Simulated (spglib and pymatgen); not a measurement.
Space group C2/c (No. 15); a = 12.4912 Å, b = 10.0952 Å, c = 8.7759 Å, α = γ = 90.00°, β = 103.35°

| atom | site | symmetry | x | y | z |
|---|---|---|---|---|---|
| Sn | 4e | 2 | 0.0000 | 0.2547 | 0.2500 |
| H | 8f | 1 | 0.2815 | 0.1358 | 0.2606 |
| H | 8f | 1 | 0.4033 | 0.1856 | 0.2786 |
| H | 8f | 1 | 0.1149 | 0.4884 | 0.3296 |
| H | 8f | 1 | 0.1123 | 0.5865 | 0.0020 |
| H | 8f | 1 | 0.0247 | 0.1330 | 0.8401 |
| Cl | 8f | 1 | 0.1120 | 0.0992 | 0.4294 |
| Cl | 8f | 1 | 0.1389 | 0.2724 | 0.0981 |
| O | 8f | 1 | 0.3584 | 0.1075 | 0.2966 |
| O | 8f | 1 | 0.0797 | 0.4204 | 0.3864 |
| O | 4e | 2 | 0.0000 | 0.1919 | 0.7500 |

**Question.** List the strongest reflections for Cu Kα radiation (λ = 1.54184 Å).

**Answer.** Simulated powder pattern, Cu Kα, λ = 1.54184 Å (kinematic, ideal powder, no thermal factors, no anomalous dispersion; the 30 strongest lines at most, above 1 %, up to 2θ = 90°):

```json
[
 {"2θ (°)": "14.24", "d (Å)": "6.220", "I/Imax (%)": "100", "hkl": "(-1 1 1)"},
 {"2θ (°)": "14.58", "d (Å)": "6.077", "I/Imax (%)": "68", "hkl": "(200)"},
 {"2θ (°)": "16.52", "d (Å)": "5.365", "I/Imax (%)": "91", "hkl": "(111)"},
 {"2θ (°)": "17.57", "d (Å)": "5.048", "I/Imax (%)": "45", "hkl": "(020)"},
 {"2θ (°)": "20.81", "d (Å)": "4.269", "I/Imax (%)": "12", "hkl": "(002)"},
 {"2θ (°)": "22.52", "d (Å)": "3.948", "I/Imax (%)": "17", "hkl": "(-2 0 2)"},
 {"2θ (°)": "22.90", "d (Å)": "3.883", "I/Imax (%)": "23", "hkl": "(220)"},
 {"2θ (°)": "23.73", "d (Å)": "3.750", "I/Imax (%)": "17", "hkl": "(-3 1 1)"},
 {"2θ (°)": "25.24", "d (Å)": "3.528", "I/Imax (%)": "7.7", "hkl": "(112)"},
 {"2θ (°)": "26.58", "d (Å)": "3.353", "I/Imax (%)": "9.4", "hkl": "(221)"},
 {"2θ (°)": "27.36", "d (Å)": "3.260", "I/Imax (%)": "20", "hkl": "(022)"},
 {"2θ (°)": "28.18", "d (Å)": "3.166", "I/Imax (%)": "9.2", "hkl": "(202)"},
 {"2θ (°)": "30.07", "d (Å)": "2.972", "I/Imax (%)": "49", "hkl": "(131)"},
 {"2θ (°)": "31.97", "d (Å)": "2.800", "I/Imax (%)": "30", "hkl": "(-4 0 2)"},
 {"2θ (°)": "33.41", "d (Å)": "2.682", "I/Imax (%)": "44", "hkl": "(222)"},
 {"2θ (°)": "34.45", "d (Å)": "2.603", "I/Imax (%)": "8.1", "hkl": "(420)"},
 {"2θ (°)": "35.24", "d (Å)": "2.547", "I/Imax (%)": "25", "hkl": "(-3 1 3)"},
 {"2θ (°)": "36.71", "d (Å)": "2.448", "I/Imax (%)": "12", "hkl": "(-4 2 2)"},
 {"2θ (°)": "37.77", "d (Å)": "2.382", "I/Imax (%)": "18", "hkl": "(331)"},
 {"2θ (°)": "43.58", "d (Å)": "2.077", "I/Imax (%)": "12", "hkl": "(133)"},
 {"2θ (°)": "43.81", "d (Å)": "2.066", "I/Imax (%)": "14", "hkl": "(313)"},
 {"2θ (°)": "43.96", "d (Å)": "2.060", "I/Imax (%)": "13", "hkl": "(-5 1 3)"},
 {"2θ (°)": "45.25", "d (Å)": "2.004", "I/Imax (%)": "14", "hkl": "(-5 3 1)"},
 {"2θ (°)": "45.36", "d (Å)": "1.999", "I/Imax (%)": "15", "hkl": "(-2 2 4)"},
 {"2θ (°)": "45.99", "d (Å)": "1.974", "I/Imax (%)": "16", "hkl": "(242)"},
 {"2θ (°)": "47.25", "d (Å)": "1.924", "I/Imax (%)": "10.0", "hkl": "(151)"},
 {"2θ (°)": "48.42", "d (Å)": "1.880", "I/Imax (%)": "9.2", "hkl": "(620)"},
 {"2θ (°)": "48.55", "d (Å)": "1.875", "I/Imax (%)": "7.8", "hkl": "(-6 2 2)"},
 {"2θ (°)": "55.76", "d (Å)": "1.649", "I/Imax (%)": "11", "hkl": "(-2 4 4)"},
 {"2θ (°)": "58.57", "d (Å)": "1.576", "I/Imax (%)": "9.7", "hkl": "(-7 3 1)"}
]
```

Coordinates from mp-766259 of the Materials Project (computed, not measured). (spglib and pymatgen; tolerance 0.01 Å.)
